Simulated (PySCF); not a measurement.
Ligands exchanged one at a time, Ga N(CH3)2-I. Isolated molecules, 0 K electronic values unless said otherwise. One relaxed conformer stands for each flexible species; it need not be the lowest. Strings in code marks are SMILES.

Level of theory: PBE0-D3(BJ)/def2-TZVP // PBE0-D3(BJ)/def2-SVP (PySCF 2.14.0). All candidates: neutral, multiplicity 1. Excitations are Tamm–Dancoff values on a coarser integration grid. The basis has no diffuse functions, so Rydberg states are missing or too high.

| Quantity | Result |
|---|---|
| HOMO–LUMO gap | 6.19 eV |
| S1 excitation (TDA) | 4.85 eV |
| brightest of the four lowest singlets (TDA) | 5.38 eV |

Question: Say which member has these values.
A) `C[N](C)[Ga]([I])[I]` (C–N–Ga–I torsion 0°)
B) `C[N](C)[Ga]([I])[N](C)C` (C–N–Ga–I torsion -16°, I–Ga–N–C torsion 161°)
C) `C[N](C)[Ga]([N](C)C)[N](C)C`

Answer: C, `C[N](C)[Ga]([N](C)C)[N](C)C`. The others give `C[N](C)[Ga]([I])[N](C)C` (C–N–Ga–I torsion -16°, I–Ga–N–C torsion 161°): 5.61 eV, 4.33 eV, 5.09 eV; `C[N](C)[Ga]([I])[I]` (C–N–Ga–I torsion 0°): 5.17 eV, 3.99 eV, 4.96 eV
